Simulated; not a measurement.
# Mg on Pt(111): change of the work function, part 3 of 5

Wanted: Δφ(θ) for Mg/Pt(111), starting from the hcp site.

Plane-wave DFT, PBE, built-in PAW.

So far, work function, upper face (eV): step 2 (the clean slab) 5.70; step 3 (37 atoms, coverage 0.111 ML, cell 3x3) 3.81.

## 4. The covered slab, k-mesh 6×6×1, coverage 0.25 ML

System of this step: Mg/Pt(111). The cell holds 17 atoms: 16 Pt and 1 Mg. Cell: a = 5.544 Å, b = 5.544 Å, c = 27.334 Å, α = 90.0°, β = 90.0°, γ = 60.0°. Vacuum lies along c.

Another coverage, to see how the dipoles act on each other as their distance changes.

input.yaml reads:

```yaml
crystal:
  lattice:
    - [5.5437171645, 1.0e-10, 0.0]
    - [2.7718585822, 4.8009998959, 0.0]
    - [0.0, 0.0, 27.3341362402]
  atoms:
    - { symbol: Pt, position: [0.0, 0.0, 0.3292586208] }
    - { symbol: Pt, position: [0.1666666667, 0.1666666667, 0.4120566663] }
    - { symbol: Pt, position: [0.3333333333, 0.3333333333, 0.4964478281] }
    - { symbol: Pt, position: [0.0, 0.0, 0.5818912058] }
    - { symbol: Pt, position: [0.0, 0.5, 0.3292586208] }
    - { symbol: Pt, position: [0.1666666667, 0.6666666667, 0.4120566663] }
    - { symbol: Pt, position: [0.3333333333, 0.8333333333, 0.4964478281] }
    - { symbol: Pt, position: [0.0, 0.5, 0.5818912058] }
    - { symbol: Pt, position: [0.5, 0.0, 0.3292586208] }
    - { symbol: Pt, position: [0.6666666667, 0.1666666667, 0.4120566663] }
    - { symbol: Pt, position: [0.8333333333, 0.3333333333, 0.4964478281] }
    - { symbol: Pt, position: [0.5, 0.0, 0.5818912058] }
    - { symbol: Pt, position: [0.5, 0.5, 0.3292586208] }
    - { symbol: Pt, position: [0.6666666667, 0.6666666667, 0.4120566663] }
    - { symbol: Pt, position: [0.8333333333, 0.8333333333, 0.4964478281] }
    - { symbol: Pt, position: [0.5, 0.5, 0.5818912058] }
    - { symbol: Mg, position: [0.3333333333, 0.3333333333, 0.6707413792] }
kpoints:
  mp_grid: { grid: [6, 6, 1] }
hamiltonian:
  xc: pbe
scf:
  occupations: { method: fermi_dirac, width: 0.1 }
  convergence: { dr2_threshold: 1.0e-08 }
efield:
  axis: 3
  dipole_correction: true
  ramp_position: 0.97
  ramp_width: 0.06
relax:
  f_tol: 0.02
  max_steps: 60
  constraints: [{ sites: [0, 1, 4, 5, 8, 9, 12, 13] }]
output:
  bader: true
  dos: { projected: true, e_range: [-8, 4] }
  write_potential: true
  write_density: true
  volumetric_format: npy
  elf: true
```

On the command line:

```console
$ dft run input.yaml --threads 4 --pin off --max-ram 12288MiB --backend cpu --events-out ev --progress --plain --runs-dir out
```

Numbers of over 12 decimals in the logs are rounded to 6 here.

The program printed:

```text
[...]
Crystal: 17 atoms, lattice volume = 727.509 Å³
Basis set: ecut = 420 eV, 14275 PW (Γ), exchange–correlation on 80×80×384 points (8 copies of the dense FFT grid, shifted against one another)
Bands: 179, of which v1, the nominal top of the filled ones, is band 149 counted from 1 (148 counted from 0)
Symmetry: 6 space group operations
[...]
k-points: 7 of 36 (time reversal used)
[...]
SCF iter   1: F=—  HF=-202288.600466 eV  |F-HF|=—  |Δ(HF+E_count)|=         —  Δρ=7.75e-3  dr2=5.43e0  ethr=1.77e-3  p=0.344 e·Å  D=8.57e-2 V/Å  ΔV_dip=-2.34 eV  dr2_dipole=3.75e-1  V_vac-E_F(+/−)=2.85/5.19 eV  ⟨swp⟩=7.6  Hψ=5181  notcnv=0  defer=58
[...]
SCF iter  13: F=-202288.491563 eV  HF=-202288.491563 eV  |F-HF|=6.98e-10  |Δ(HF+E_count)|=   7.68e-9  Δρ=3.97e-7  dr2=4.34e-9  ethr=3.36e-12  p=0.351 e·Å  D=8.74e-2 V/Å  ΔV_dip=-2.39 eV  dr2_dipole=1.89e-10  V_vac-E_F(+/−)=3.28/5.67 eV  ⟨swp⟩=16.4  Hψ=9116  notcnv=0
SCF 1 converged in 13 iterations: F = -202288.491563 eV  dr2 = 4.34e-9
[...]
relax step   1: F+E_penalty+E_count = -202288.49156342 eV  Δ(F+E_penalty+E_count) = +0.000e0 eV  max|allowed force component| = 1.626e0 eV/Å  Δτ_max = 0.0000 Å  (13 SCF iters, accepted)
[...]
SCF iter  11: F=-202288.844137 eV  HF=-202288.844137 eV  |F-HF|=1.05e-8  |Δ(HF+E_count)|=   2.12e-8  Δρ=6.26e-7  dr2=6.60e-9  ethr=3.36e-12  p=0.388 e·Å  D=9.66e-2 V/Å  ΔV_dip=-2.64 eV  dr2_dipole=1.53e-10  V_vac-E_F(+/−)=3.03/5.67 eV  ⟨swp⟩=15.3  Hψ=9182  notcnv=0
SCF 2 converged in 11 iterations: F = -202288.844137 eV  dr2 = 6.60e-9
relax step   2: F+E_penalty+E_count = -202288.84413735 eV  Δ(F+E_penalty+E_count) = -3.526e-1 eV  max|allowed force component| = 1.091e0 eV/Å  Δτ_max = 0.1985 Å  (11 SCF iters, accepted)
SCF iter   1: F=—  HF=-202288.963677 eV  |F-HF|=—  |Δ(HF+E_count)|=         —  Δρ=2.67e-3  dr2=1.17e-1  ethr=6.56e-4  p=0.388 e·Å  D=9.66e-2 V/Å  ΔV_dip=-2.64 eV  dr2_dipole=8.56e-4  V_vac-E_F(+/−)=3.04/5.68 eV  ⟨swp⟩=6.1  Hψ=3124  notcnv=0  defer=75
[...]
SCF iter  12: F=-202288.950065 eV  HF=-202288.950065 eV  |F-HF|=2.62e-10  |Δ(HF+E_count)|=   1.18e-8  Δρ=3.93e-7  dr2=3.53e-9  ethr=3.36e-12  p=0.414 e·Å  D=1.03e-1 V/Å  ΔV_dip=-2.81 eV  dr2_dipole=2.53e-10  V_vac-E_F(+/−)=2.87/5.68 eV  ⟨swp⟩=14.3  Hψ=8633  notcnv=0
SCF 3 converged in 12 iterations: F = -202288.950065 eV  dr2 = 3.53e-9
relax step   3: F+E_penalty+E_count = -202288.95006452 eV  Δ(F+E_penalty+E_count) = -1.059e-1 eV  max|allowed force component| = 2.913e-1 eV/Å  Δτ_max = 0.1949 Å  (12 SCF iters, accepted)
[...]
relax step   4: F+E_penalty+E_count = -202288.96055723 eV  Δ(F+E_penalty+E_count) = -1.049e-2 eV  max|allowed force component| = 5.271e-2 eV/Å  Δτ_max = 0.0404 Å  (10 SCF iters, accepted)
SCF iter   1: F=—  HF=-202288.961481 eV  |F-HF|=—  |Δ(HF+E_count)|=         —  Δρ=9.26e-4  dr2=9.35e-3  ethr=2.81e-5  p=0.411 e·Å  D=1.02e-1 V/Å  ΔV_dip=-2.79 eV  dr2_dipole=2.62e-3  V_vac-E_F(+/−)=2.89/5.68 eV  ⟨swp⟩=2.1  Hψ=2199  notcnv=0  defer=77
[...]
SCF iter  10: F=-202288.961561 eV  HF=-202288.961561 eV  |F-HF|=3.96e-9  |Δ(HF+E_count)|=   1.25e-8  Δρ=4.08e-7  dr2=2.56e-9  ethr=3.36e-12  p=0.411 e·Å  D=1.02e-1 V/Å  ΔV_dip=-2.79 eV  dr2_dipole=8.91e-13  V_vac-E_F(+/−)=2.88/5.67 eV  ⟨swp⟩=13.1  Hψ=8441  notcnv=0
SCF 5 converged in 10 iterations: F = -202288.961561 eV  dr2 = 2.56e-9
relax step   5: F+E_penalty+E_count = -202288.96156150 eV  Δ(F+E_penalty+E_count) = -1.004e-3 eV  max|allowed force component| = 6.318e-3 eV/Å  Δτ_max = 0.0222 Å  (10 SCF iters, accepted)
[...]
SCF converged after 10 iterations
Free energy (F): -202288.961561 eV
[...]
Internal energy: -202288.120993 eV  (E = F + TS)
E sigma→0 (E₀):  -202288.541277 eV
Entropy (-TS):   -0.840569 eV (-49.445 meV/atom)
Fermi energy:    5.170555 eV
Dipole field:    D = 0.102158 V/Å  (p = 0.410724 e·Å, saw-weighted, corrected)
Work function:   Φ+ = 2.8823 eV   Φ− = 5.6747 eV
[...]
--- Forces (eV/Å), atoms counted from 1 ---
  atom   1  Pt    -0.00000000     0.00000000    -0.46016300
  atom   2  Pt     0.01785736     0.01030995     0.45269208
  atom   3  Pt    -0.00000000     0.00000000    -0.00231616
  atom   4  Pt    -0.00000000     0.00000000    -0.00434837
  atom   5  Pt    -0.01728387     0.00997884    -0.49998550
  atom   6  Pt     0.00000000    -0.02061991     0.45269208
  atom   7  Pt    -0.00134998     0.00077941     0.00128807
  atom   8  Pt    -0.00547191     0.00315921    -0.00231019
  atom   9  Pt     0.00000000    -0.01995769    -0.49998550
  atom  10  Pt    -0.01785736     0.01030995     0.45269208
  atom  11  Pt     0.00000000    -0.00155883     0.00128807
  atom  12  Pt     0.00000000    -0.00631842    -0.00231019
  atom  13  Pt     0.01728387     0.00997884    -0.49998550
  atom  14  Pt     0.00000000    -0.00000000     0.61470757
  atom  15  Pt     0.00134998     0.00077941     0.00128807
  atom  16  Pt     0.00547191     0.00315921    -0.00231019
  atom  17  Mg     0.00000000     0.00000000    -0.00292493
  max |Σ_I F_I| component: 8.47e-6 eV/Å
--- Band table (eV; the first three rows and the last of 7) ---
  k-point 0: bands = [... 145 lower, 5.5119, 5.5202, 5.7047, 5.7404, 5.7404, 5.7740, 5.7770, 5.7770, ... 26 higher]
  k-point 1: bands = [... 145 lower, 5.1169, 5.2583, 5.2696, 5.2826, 5.4222, 5.4701, 5.4831, 5.5029, ... 26 higher]
  k-point 2: bands = [... 145 lower, 4.7205, 4.7808, 5.1212, 5.1313, 5.1447, 5.2029, 5.4451, 5.4545, ... 26 higher]
  k-point 6: bands = [... 145 lower, 4.7526, 4.7582, 4.7770, 4.7843, 4.8509, 4.8940, 4.8973, 4.9071, ... 26 higher]
--- Relaxed structure (5 steps of the walk, 5 accepted, 0 SCFs on fresh bases) ---
  F+E_penalty+E_count = -202288.96156150 eV   max|allowed force component| = 6.318e-3 eV/Å
  atoms:
[...]
- { symbol: Pt, position: [0.166667, 0.166667, 0.4120566663] }
    - { symbol: Pt, position: [0.333333, 0.333333, 0.496807] }
    - { symbol: Pt, position: [1.3861623531720113e-17, 1.1861183073206825e-17, 0.584084] }
    - { symbol: Pt, position: [0.0, 0.5, 0.3292586208] }
    - { symbol: Pt, position: [0.166667, 0.666667, 0.4120566663] }
    - { symbol: Pt, position: [0.332551, 0.833724, 0.496948] }
    - { symbol: Pt, position: [-0.00659744, 0.503299, 0.583475] }
    - { symbol: Pt, position: [0.5, 1.3061447348721322e-17, 0.3292586208] }
    - { symbol: Pt, position: [0.666667, 0.166667, 0.4120566663] }
    - { symbol: Pt, position: [0.833724, 0.332551, 0.496948] }
    - { symbol: Pt, position: [0.503299, -0.00659744, 0.583475] }
    - { symbol: Pt, position: [0.5, 0.5, 0.3292586208] }
    - { symbol: Pt, position: [0.666667, 0.666667, 0.4120566663] }
    - { symbol: Pt, position: [0.833724, 0.833724, 0.496948] }
    - { symbol: Pt, position: [0.503299, 0.503299, 0.583475] }
    - { symbol: Mg, position: [0.333333, 0.333333, 0.656014] }
--- Bader charges: 17 sites ---
  site symbol  charge [e]  shift [e]
     0     Pt     -0.0395     0.0000
     1     Pt      0.0467     0.0000
     2     Pt      0.0162     0.0000
     3     Pt     -0.1214     0.0000
     4     Pt     -0.0416     0.0000
     5     Pt      0.0467     0.0000
     6     Pt      0.0151     0.0000
     7     Pt     -0.3930     0.0004
     8     Pt     -0.0416     0.0000
     9     Pt      0.0467     0.0000
    10     Pt      0.0151     0.0000
    11     Pt     -0.3931     0.0004
    12     Pt     -0.0416     0.0000
    13     Pt      0.0489     0.0000
    14     Pt      0.0151     0.0000
    15     Pt     -0.3931     0.0004
    16     Mg      1.2147     0.0012
  estimated error of the sums over rays = 2.2e-4 e
```

It took 2.7 min on 4 threads of Intel Xeon Platinum 8559C (Emerald Rapids), shared host; peak memory 3.1 GiB.

The steps of the relaxation:

| step | energy less that of the first step (eV) | largest force component (eV/Å) |
| --- | --- | --- |
| 1 | 0.0000 | 1.6260 |
| 2 | -0.3526 | 1.0914 |
| 3 | -0.4585 | 0.2913 |
| 4 | -0.4690 | 0.0527 |
| 5 | -0.4700 | 0.0063 |

The run keeps the 6 symmetry operations that it works with, so distortions that break them were not tested.

The atoms that moved most (Å):

| atom | dx | dy | dz | length |
| --- | --- | --- | --- | --- |
| Mg17 | 0.000 | 0.000 | -0.403 | 0.403 |
| Pt4 | 0.000 | 0.000 | 0.060 | 0.060 |
| Pt16 | 0.027 | 0.016 | 0.043 | 0.054 |
| Pt12 | 0.000 | -0.032 | 0.043 | 0.054 |
| Pt8 | -0.027 | 0.016 | 0.043 | 0.054 |
| Pt15 | 0.003 | 0.002 | 0.014 | 0.014 |
| Pt11 | 0.000 | -0.004 | 0.014 | 0.014 |
| Pt7 | -0.003 | 0.002 | 0.014 | 0.014 |

The relaxed structure:

```xyz
17
Lattice="5.5437 0.0000 0.0000 2.7719 4.8010 0.0000 0.0000 0.0000 27.3341" Properties=species:S:1:pos:R:3
Pt    0.0000    0.0000    9.0000
Pt    1.3859    0.8002   11.2632
Pt    2.7719    1.6003   13.5798
Pt    0.0000    0.0000   15.9654
Pt    1.3859    2.4005    9.0000
Pt    2.7719    3.2007   11.2632
Pt    4.1545    4.0027   13.5836
Pt    1.3585    2.4163   15.9488
Pt    2.7719    0.0000    9.0000
Pt    4.1578    0.8002   11.2632
Pt    5.5437    1.5966   13.5836
Pt    2.7719   -0.0317   15.9488
Pt    4.1578    2.4005    9.0000
Pt    5.5437    3.2007   11.2632
Pt    6.9329    4.0027   13.5836
Pt    4.1852    2.4163   15.9488
Mg    2.7719    1.6003   17.9316
```

Numbers from this step:

| Property | Result |
| --- | --- |
| energy at zero smearing | -202288.5413 eV |
| work function, upper face | 2.882 eV |
| work function, lower face | 5.675 eV |
| dipole along the normal | 0.4107 e·Å |
| step between the vacuum levels | -2.792 eV |

The density of states has structure finer than the step of the table below, so its rows give means over 0.25 eV, whole bins alone (the curve runs from -8 to 1.98 eV). Peaks (eV: height): -4.060: 39.1, -3.220: 47.1, -3.100: 45.8, -3.010: 53.2, -2.890: 58.7, -2.050: 45.4, -0.450: 40.7.

Density of states against energy, zero at the Fermi level; means over each step:

| energy (eV) | density of states (states/eV a cell) |
| --- | --- |
| -7.75 | 2.28 |
| -7.50 | 2.31 |
| -7.25 | 2.38 |
| -7.00 | 5.49 |
| -6.75 | 7.22 |
| -6.50 | 11.5 |
| -6.25 | 14.0 |
| -6.00 | 17.6 |
| -5.75 | 25.3 |
| -5.50 | 22.1 |
| -5.25 | 16.7 |
| -5.00 | 15.0 |
| -4.75 | 18.1 |
| -4.50 | 18.5 |
| -4.25 | 23.0 |
| -4.00 | 26.0 |
| -3.75 | 27.6 |
| -3.50 | 29.7 |
| -3.25 | 35.1 |
| -3.00 | 40.7 |
| -2.75 | 25.2 |
| -2.50 | 15.2 |
| -2.25 | 24.7 |
| -2.00 | 25.0 |
| -1.75 | 19.7 |
| -1.50 | 22.5 |
| -1.25 | 29.6 |
| -1.00 | 25.9 |
| -0.75 | 19.0 |
| -0.50 | 27.4 |
| -0.25 | 29.4 |
| 0.00 | 27.7 |
| 0.25 | 17.7 |
| 0.50 | 7.71 |
| 0.75 | 11.1 |
| 1.00 | 3.78 |
| 1.25 | 4.22 |
| 1.50 | 7.64 |
| 1.75 | 6.76 |

Projected DOS per atom over height of the atomic layer and energy from the Fermi level. Layers: Pt4 Pt4 Pt4 Pt4 Mg from below.

Ten even steps from '_' (0.01 states/eV) to '@' (2.48 states/eV), each cell a mean:
```
........__
________..
........::
--::::::::
**%%##==..
##++++**__
**++==##__
##==**##__
**--++**__
++====**..
%%++++##__
@@%%##@@__
******##__
==++**++__
====++==__
--====--__
==****==__
--**++--__
::====..__
..::....__
__________
__________
```
Columns: height of the atomic layer (Å) from 9 to 17.9 (not evenly spaced); rows upwards: energy from the Fermi level (eV) from -7.96 to 1.95.

ELF in the ca plane at fractional y = 0.333, with atoms of Pt and Mg within 0.2 Å of it. It is the smooth field of the valence electrons, not physical close to the nuclei.

Ten even steps from '0' (0.00) to '9' (0.87), each cell a mean:
```
33222233222466532223332221111000000000000000
32211222223577742223322110000000000000000000
32211222223577752223322110000000000000000000
32222222223577642222322211100000000000000000
33222333322344432233333332222110000000000000
44332345422233222344433444445432100000000000
44332344422233222334434432247775320000000000
33322333322344432233333211015887631000000000
32211222223577642222332144303899752100000000
32211222223577752222331233412899753100000000
32211222223577742222331244412899753100000000
33222233223456532222333123114898642100000000
44322344322233322234334311136886421000000000
54332345422233222344433443456654210000000000
44322344322233322234433333333321000000000000
```
Columns run along c (16.0 Å, from fractional 0.33 to 0.91 of the cell), rows up along a (5.5 Å). Atoms in or near the plane, at fractional coordinates: Pt at (0.50, 0.33), Pt at (0.50, 0.83), Mg at (0.66, 0.33).

Valence density in the ca plane at fractional y = 0.333, with atoms of Pt and Mg within 0.2 Å of it. It is the smooth field of the valence electrons, not physical close to the nuclei.

Ten steps, logarithmic in the rise over the least value, from '0' (0 e/Å³) to '9' (22 e/Å³), each cell a mean:
```
22211222212466532122221000000000000000000000
11111111113578752112110000000000000000000000
11111111113688752111110000000000000000000000
22111122212577642122211000000000000000000000
33211233222345421223321000000000000000000000
44322344321122211234431100000000000000000000
44322344321122211234431100000000000000000000
33211233212345421123321111000000000000000000
22111122112577642112211267400000000000000000
11111111113688752111111499610000000000000000
11111111113578742111111489510000000000000000
22211222212466531122221134200000000000000000
44222344321233221234321110000000000000000000
54322344321122111234431100000000000000000000
44322344321233221234421000000000000000000000
```
Columns run along c (16.0 Å, from fractional 0.33 to 0.91 of the cell), rows up along a (5.5 Å). Atoms in or near the plane, at fractional coordinates: Pt at (0.50, 0.33), Pt at (0.50, 0.83), Mg at (0.66, 0.33).

Electrostatic potential energy in the ca plane at fractional y = 0.333, with atoms of Pt and Mg within 0.2 Å of it. With pseudopotentials it is smooth inside the atoms' cores, unlike the true potential.

Values in eV, 8 rows by 16 columns, each cell a mean:
```
  2   6   2   3 -39 -25   5   3   9   9   9   9   9   9   9   9
  5   7   5   2 -47 -33   6   6   9   9   9   9   9   9   9   9
 -9   3 -11   3 -11  -4   0  -6   8   9   8   9   9   9   9   9
-17   2 -18   2   1   4  -2 -12   4   3   7   8   9   9   9   9
  2   6   2   3 -39 -24   5   3 -11 -25   4   8   9   9   9   9
  5   7   5   2 -47 -33   6   6 -19 -37   3   8   9   9   9   9
 -9   3 -11   3 -11  -4   1  -5   1  -3   6   8   9   9   9   9
-17   2 -18   2   1   3  -3 -13   7   7   8   9   9   9   9   9
```
Columns run along c (16.0 Å, from fractional 0.33 to 0.91 of the cell; values clipped at the 3rd and 97th percentile), rows up along a (5.5 Å). Atoms in or near the plane, at fractional coordinates: Pt at (0.50, 0.33), Pt at (0.50, 0.83), Mg at (0.66, 0.33).

The relaxation took 5 steps and lowered the energy by 0.47 eV; the largest force on the free atoms ends at 0.0063 eV/Å.

By hand: a sheet of dipoles makes a step −p/(ε₀A) in the electron's potential. With e/ε₀ = 180.95 V·Å, p = 0.4107 e·Å and A = 26.62 Å², that is −180.95 × (0.4107) / 26.62 = -2.792 eV, and the two vacuum levels of the run differ by -2.792 eV.

The covered face has 2.88 eV, -2.82 eV against the clean one; the bare back face has moved by +0.00 eV, a measure of how thin the slab is.

## 5. The covered slab, k-mesh 6×6×1, coverage 0.5 ML

System of this step: Mg/Pt(111). The cell holds 18 atoms: 16 Pt and 2 Mg. Its edges and angles: a = 5.544 Å, b = 5.544 Å, c = 27.334 Å, α = 90.0°, β = 90.0°, γ = 60.0°. Vacuum lies along c.

Another coverage, to see how the dipoles act on each other as their distance changes.

input.yaml, as its differences from that of step 4:

```diff
@@ -23,2 +23,3 @@
     - { symbol: Mg, position: [0.3333333333, 0.3333333333, 0.6707413792] }
+    - { symbol: Mg, position: [0.8333333333, 0.3333333333, 0.6707413792] }
 kpoints:
@@ -45,2 +46 @@
   volumetric_format: npy
-  elf: true
```

The program printed:

```text
[...]
Crystal: 18 atoms, lattice volume = 727.509 Å³
Basis set: ecut = 420 eV, 14275 PW (Γ), exchange–correlation on 80×80×384 points (8 copies of the dense FFT grid, shifted against one another)
Bands: 185, of which v1, the nominal top of the filled ones, is band 154 counted from 1 (153 counted from 0)
Symmetry: 4 space group operations
[...]
2     Pt      0.0006     0.0000
     3     Pt     -0.3326     0.0002
     4     Pt     -0.0401     0.0000
     5     Pt      0.0499     0.0000
     6     Pt     -0.0006     0.0000
     7     Pt     -0.7308     0.0005
[...]
14     Pt     -0.0006     0.0000
    15     Pt     -0.7308     0.0005
    16     Mg      1.0475     0.0007
    17     Mg      1.0475     0.0007
  estimated error of the sums over rays = 4.4e-4 e
[key lines of the parts left out:]
SCF converged after 8 iterations
Free energy (F): -204213.487816 eV
Fermi energy:    5.229025 eV
Dipole field:    D = 0.072221 V/Å  (p = 0.290363 e·Å, saw-weighted, corrected)
Work function:   Φ+ = 3.7123 eV   Φ− = 5.6864 eV
```

Wall time 4.6 min (4 threads); peak memory 3.7 GiB; 17 min of CPU time.

The steps of the relaxation:

| step | energy less that of the first step (eV) | largest force component (eV/Å) |
| --- | --- | --- |
| 1 | 0.0000 | 1.0359 |
| 2 | -0.4268 | 0.1846 |
| 3 | -0.4351 | 0.1413 |
| 4 | -0.4427 | 0.0276 |
| 5 | -0.4428 | 0.0041 |

The run keeps the 4 symmetry operations that it works with, so distortions that break them were not tested.

The atoms that moved most (Å):

| atom | dx | dy | dz | length |
| --- | --- | --- | --- | --- |
| Mg18 | 0.000 | 0.083 | -0.260 | 0.273 |
| Mg17 | 0.000 | 0.083 | -0.260 | 0.273 |
| Pt4 | 0.000 | 0.001 | 0.081 | 0.081 |
| Pt12 | 0.000 | 0.001 | 0.081 | 0.081 |
| Pt8 | 0.000 | 0.036 | 0.068 | 0.077 |
| Pt16 | 0.000 | 0.036 | 0.068 | 0.077 |
| Pt7 | 0.000 | 0.007 | 0.019 | 0.020 |
| Pt15 | 0.000 | 0.007 | 0.019 | 0.020 |

The relaxed structure:

```xyz
18
Lattice="5.5437 0.0000 0.0000 2.7719 4.8010 0.0000 0.0000 0.0000 27.3341" Properties=species:S:1:pos:R:3
Pt    0.0000    0.0000    9.0000
Pt    1.3859    0.8002   11.2632
Pt    2.7719    1.6020   13.5867
Pt    0.0000    0.0011   15.9862
Pt    1.3859    2.4005    9.0000
Pt    2.7719    3.2007   11.2632
Pt    4.1578    4.0076   13.5887
Pt    1.3859    2.4363   15.9732
Pt    2.7719    0.0000    9.0000
Pt    4.1578    0.8002   11.2632
Pt    5.5437    1.6020   13.5867
Pt    2.7719    0.0011   15.9862
Pt    4.1578    2.4005    9.0000
Pt    5.5437    3.2007   11.2632
Pt    6.9296    4.0076   13.5887
Pt    4.1578    2.4363   15.9732
Mg    2.7719    1.6837   18.0744
Mg    5.5437    1.6837   18.0744
```

The density of states has structure finer than the step of the table below, so its rows give means over 0.25 eV, whole bins alone (the curve runs from -8 to 1.98 eV). Peaks (eV: height): -4.750: 43.3, -3.370: 41.2, -3.100: 55.9, -2.770: 40.7, -2.080: 46.5, -1.470: 49.5, -0.450: 44.1.

Density of states against energy, zero at the Fermi level; means over each step:

| energy (eV) | density of states (states/eV a cell) |
| --- | --- |
| -7.75 | 2.37 |
| -7.50 | 2.31 |
| -7.25 | 2.44 |
| -7.00 | 5.26 |
| -6.75 | 5.55 |
| -6.50 | 11.8 |
| -6.25 | 12.8 |
| -6.00 | 18.4 |
| -5.75 | 25.3 |
| -5.50 | 21.3 |
| -5.25 | 15.8 |
| -5.00 | 18.3 |
| -4.75 | 20.2 |
| -4.50 | 24.4 |
| -4.25 | 25.4 |
| -4.00 | 22.7 |
| -3.75 | 26.5 |
| -3.50 | 30.8 |
| -3.25 | 32.4 |
| -3.00 | 38.8 |
| -2.75 | 24.2 |
| -2.50 | 18.6 |
| -2.25 | 25.4 |
| -2.00 | 24.8 |
| -1.75 | 23.0 |
| -1.50 | 31.6 |
| -1.25 | 26.0 |
| -1.00 | 25.0 |
| -0.75 | 22.3 |
| -0.50 | 27.9 |
| -0.25 | 27.9 |
| 0.00 | 27.7 |
| 0.25 | 17.6 |
| 0.50 | 10.5 |
| 0.75 | 5.49 |
| 1.00 | 6.35 |
| 1.25 | 6.31 |
| 1.50 | 6.44 |
| 1.75 | 5.12 |

The relaxation took 5 steps and lowered the energy by 0.44 eV; the largest force on the free atoms ends at 0.0041 eV/Å.

The covered face has 3.71 eV, -1.99 eV against the clean one; the bare back face has moved by +0.01 eV, a measure of how thin the slab is.

(Continued in part 4 of 5.)

[Logs are printed without paths, hosts, clocks, repeated set-up lines and the standing remarks that a program may print on its own settings, such as how far it seeks lower states.]

[Hosts, paths, dates, database ids (printed as entryN), source tags and the programs' standing remarks are cut or masked in the printed files.]

[Maps of the electrostatic potential energy from the program leave out the sawtooth potential of an applied field or a dipole correction, so their vacuum need not be flat; planar profiles and work functions include it.]

[The density of states shown here was stored with 400 of the rows of the run's finer table, so its peaks can read low, often by over a quarter, or be missed, and its means over a window can be off by a tenth or more.]
